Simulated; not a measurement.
Output of an unnamed-code run (abridged):

```
WARN dft: RAYON_NUM_THREADS=1 ignored (pool sized by the plan → 1); use --threads N
Pseudopotentials: kind: paw
Pseudopotential: Te, paw, valence charge 16
Pseudopotential: O, paw, valence charge 6
Crystal: 8 atoms, lattice volume = 109.404 Å³
Basis set: ecut = 420 eV, 2131 PW (Γ), exchange–correlation on 72×72×72 points (8 copies of the dense FFT grid, shifted against one another)
Bands: 42, of which v1, the nominal top of the filled ones, is band 34 counted from 1 (33 counted from 0)
Symmetry: 2 space group operations
Space group: Cm (ITA 8), of the structure as read, at distance tolerance 4.8e-5 Å
k-points: 55 of 180 (time reversal used)
PAW frozen core: Te, regenerated for the run's functional, and the local potential with it
PAW frozen core: O, regenerated for the run's functional, and the local potential with it
Initial density: superposition of atomic densities (neutral atoms: chi_scale 0, normalization atom), corrected by the library's trained network
Initial wavefunctions: pseudopotential atomic-orbital guess
Eigensolver: davidson
Functional: x = pbesol(κ = 0.804, μ = 0.12345679012345678), c = pbesol(β = 0.046)
SCF iter   1: F=—  HF=-17159.651254 eV  |F-HF|=—  |Δ(HF+E_count)|=         —  Δρ=1.07e-2  dr2=8.88e-2  ethr=1.77e-3  ⟨swp⟩=5.0  Hψ=9450  notcnv=0  defer=330
all-band conjugate gradients solve this SCF's bands
preconditioner: auto → Resta (q_TF=auto, 2.520 Å⁻¹)
SCF iter   2: F=—  HF=-17159.625376 eV  |F-HF|=—  |Δ(HF+E_count)|=   2.59e-2  Δρ=1.94e-3  dr2=2.41e-3  ethr=1.31e-4  ⟨swp⟩=2.8  Hψ=3636  notcnv=0  defer=330
SCF iter   3: F=—  HF=-17159.625386 eV  |F-HF|=—  |Δ(HF+E_count)|=   1.03e-5  Δρ=9.71e-4  dr2=6.48e-4  ethr=3.54e-6  ⟨swp⟩=2.0  Hψ=4172  notcnv=0  defer=330
SCF iter   4: F=—  HF=-17159.625592 eV  |F-HF|=—  |Δ(HF+E_count)|=   2.06e-4  Δρ=2.49e-4  dr2=6.26e-5  ethr=9.53e-7  ⟨swp⟩=2.1  Hψ=3838  notcnv=0  defer=330
SCF iter   5: F=—  HF=-17159.625626 eV  |F-HF|=—  |Δ(HF+E_count)|=   3.40e-5  Δρ=2.35e-4  dr2=5.51e-5  ethr=9.21e-8  ⟨swp⟩=2.0  Hψ=3370  notcnv=0  defer=327
SCF iter   6: F=—  HF=-17159.625619 eV  |F-HF|=—  |Δ(HF+E_count)|=   7.33e-6  Δρ=4.39e-5  dr2=1.91e-6  ethr=8.11e-8  ⟨swp⟩=2.0  Hψ=2932  notcnv=0  defer=326
SCF iter   7: F=—  HF=-17159.625622 eV  |F-HF|=—  |Δ(HF+E_count)|=   2.77e-6  Δρ=3.60e-5  dr2=1.15e-6  ethr=2.81e-9  ⟨swp⟩=2.0  Hψ=3452  notcnv=0  defer=327
SCF iter   8: F=-17159.625622 eV  HF=-17159.625622 eV  |F-HF|=5.67e-8  |Δ(HF+E_count)|=   5.18e-8  Δρ=5.88e-6  dr2=2.14e-8  ethr=1.47e-10  ⟨swp⟩=12.5  Hψ=13776  notcnv=0
SCF 1 converged in 8 iterations: F = -17159.625622 eV  dr2 = 2.14e-8
SCF converged after 8 iterations
Free energy (F): -17159.625622 eV
Harris-Foulkes:  -17159.625622 eV  (|F-HF|=5.67e-8)
Internal energy: -17159.625622 eV  (E = F + TS)
E sigma→0 (E₀):  -17159.625622 eV
Fermi energy:    5.198663 eV
--- Per-component energies (eV) ---
  E_band       = -710.721961
  E_kinetic    = 1421.545258
  E_local      = -5999.888069  (includes V_loc(G=0)·N_el)
  E_nonlocal   = -322.291024
  E_hartree    = 2974.376103
  E_xc         = -683.176447
  E_vxc        = -769.103846  (∫ρ·V_xc dr)
  E_paw        = -10093.685915  (= ΣΔE_a)
  E_vpaw       = -989.750710  (= ΣTr[D̂ρ^β])
  E_aug_tail   = 0.014215  (compensation charges beyond the density's cutoff)
  E_ewald      = -4457.481103
  E_core_change = 0.961358  (= ΣΔE_core)
  E_smearing   = -0.000000  (= −TS)
  E_closure    = -0.000000  (closes the sum)
  Σ components = -17159.625622   (vs F -17159.625622, Δ=0.00e0)
--- Forces (eV/Å), atoms counted from 1 ---
  atom   1  Te     0.14941022     0.23727143     0.41828868
  atom   2  Te     0.14941022    -0.23727143     0.41828868
  atom   3  O      0.15886202    -0.27908294    -0.58365555
  atom   4  O     -0.16724798     0.29427300     0.55124320
  atom   5  O     -0.16724798    -0.29427300     0.55124320
  atom   6  O      0.15886202     0.27908294    -0.58365555
  atom   7  O     -0.06318389     0.00000000    -0.29746019
  atom   8  O     -0.21886172     0.00000000    -0.47428171
  max |Σ_I F_I| component: 1.08e-5 eV/Å
--- Stress (GPa, compression-positive) ---
        5.877189       0.000000      -0.851186
        0.000000       5.362998       0.000000
       -0.851186       0.000000       5.066837
  P = ⅓ Tr σ = 5.4357 GPa (54.357 kbar)
  The stress holds the Pulay correction. Without it, at fixed plane waves, as pw.x and ABINIT print it: P = 4.7158 GPa
--- Band table (eV; the first three rows and the last of 55) ---
  k-point 0: bands = ["-32.0701", "-32.0676", "-32.0445", "-32.0443", "-31.9847", "-31.9499", "-31.9484", "-31.9264", "-31.9246", "-31.9203", "-15.5137", "-12.4436", "-12.3663", "-12.1068", "-10.9358", "-10.8810", "-6.6563", "-1.4876", "-1.1573", [...]
  k-point 1: bands = ["-32.0701", "-32.0676", "-32.0445", "-32.0443", "-31.9847", "-31.9499", "-31.9484", "-31.9264", "-31.9246", "-31.9203", "-15.4878", "-12.4429", "-12.3703", "-12.1621", "-10.9386", "-10.8809", "-6.6551", "-1.3123", "-1.1495", [...]
  k-point 2: bands = ["-32.0700", "-32.0677", "-32.0445", "-32.0444", "-31.9846", "-31.9500", "-31.9484", "-31.9264", "-31.9246", "-31.9203", "-15.4443", "-12.4416", "-12.3834", "-12.2456", "-10.9434", "-10.8803", "-6.6518", "-1.1578", "-1.0007", [...]
  k-point 54: bands = ["-32.1072", "-32.0899", "-32.0164", "-32.0074", "-31.9844", "-31.9766", "-31.9644", "-31.9243", "-31.9055", "-31.9033", "-14.7178", "-13.7274", "-12.6148", "-11.8660", "-11.2093", "-10.9117", "-4.7219", "-2.7470", "-0.6436", [...]
```

The structure:

```
CELL_PARAMETERS angstrom
      2.57166    -4.45182     0.00000
      2.57166     4.45182     0.00000
     -1.62981     0.00000     4.77805
ATOMIC_POSITIONS crystal
  Te 0.16645 0.83355 0.00000
  Te 0.83355 0.16645 0.00000
  O  0.05031 0.42909 0.77584
  O  0.94969 0.57091 0.22416
  O  0.57091 0.94969 0.22416
  O  0.42909 0.05031 0.77584
  O  0.19458 0.19458 0.23611
  O  0.80874 0.80874 0.77436
```

### Question
Write an input that gives this output.

### Answer
Other spellings and defaults could give the same log, and not every line can be read from it. The input that was run (DFT, PBEsol, plane waves, default PAW files made with PBE):

Input for the unnamed code:
```yaml
# TeO3
crystal:
  lattice:
    - [2.571662, -4.451819, 0.000000]
    - [2.571662, 4.451819, 0.000000]
    - [-1.629811, 0.000000, 4.778051]
  atoms:
    - { symbol: Te, position: [0.166450, 0.833550, 0.000000] }
    - { symbol: Te, position: [0.833550, 0.166450, 0.000000] }
    - { symbol: O, position: [0.050310, 0.429090, 0.775840] }
    - { symbol: O, position: [0.949690, 0.570910, 0.224160] }
    - { symbol: O, position: [0.570910, 0.949690, 0.224160] }
    - { symbol: O, position: [0.429090, 0.050310, 0.775840] }
    - { symbol: O, position: [0.194576, 0.194576, 0.236105] }
    - { symbol: O, position: [0.808740, 0.808740, 0.774360] }
basis:
  ecutwfc: 420.0
kpoints:
  mp_grid: { grid: [6, 6, 5] }
hamiltonian:
  xc: pbesol
  pseudopotentials: { kind: paw }
scf:
  occupations: { method: fixed }
output:
  forces: true
  eigenvalues: true
  stress: true
```

The starting cell comes from a database of computed structures (which also holds hypothetical and non-ambient phases and stackings), without a prior relaxation at this level. Its lattice was rescaled by up to half a per cent. One atom was moved a little off its site on purpose. Spin-orbit coupling is off. With a pressure of about 5 GPa the cell is away from its equilibrium volume at this level. The unnamed code's pressure includes its estimate of the finite-basis (Pulay) stress. Without the estimate this run gives 4.72 GPa.

The unnamed code is an electronic-structure program.
